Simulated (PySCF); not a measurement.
Gas-phase reaction: 2 SiH4 + C3H4 (cyclic) + 6 SiHCl2 → 4 H3SiSiCl3 + C3H6 (propylene)

Computed with PySCF and rigid-rotor harmonic-oscillator thermochemistry at 1 bar. † marks an energy on the PBE0/def2-TZVP geometry and frequencies; other levels use their own. CCSD(T) freezes the core. 6-31G* has spherical d functions here. Open shells (unrestricted): SiHCl2 (multiplicity 2); the rest are closed-shell singlets. SiHCl2, H3SiSiCl3: computed as isolated molecules; such fragments, hydroxides, amides, oligomers or adducts are transient or little studied in the gas. CCSD(T) isn't extrapolated to the basis-set limit. The harmonic model lacks anharmonicity and excited electronic states, which grow with temperature; levels with a mode under 35 cm⁻¹ are left out. Internal rotation in H3SiSiCl3, C3H6 (propylene) is treated as a harmonic vibration of one conformer, which makes the entropy rough.

```
level               ΔE electronic, kJ  ΔH°(298 K), kJ  ΔS°(298 K), J/K  ΔG°(1000 K), kJ
------------------  -----------------  --------------  ---------------  ---------------
CCSD(T)/def2-SVP†               -1226           -1181             -661             -547
HF/6-31G*                        -998            -953             -681             -298
HF/def2-TZVP†                    -971            -926             -661             -292
PBE/def2-TZVP†                  -1176           -1132             -661             -498
PBE0/def2-QZVP†                 -1199           -1155             -661             -520
ωB97M-V/def2-TZVP†              -1285           -1241             -661             -606
```
ΔH° is lowest at ωB97M-V/def2-TZVP† and highest at HF/def2-TZVP†. No reference value is set beside these.
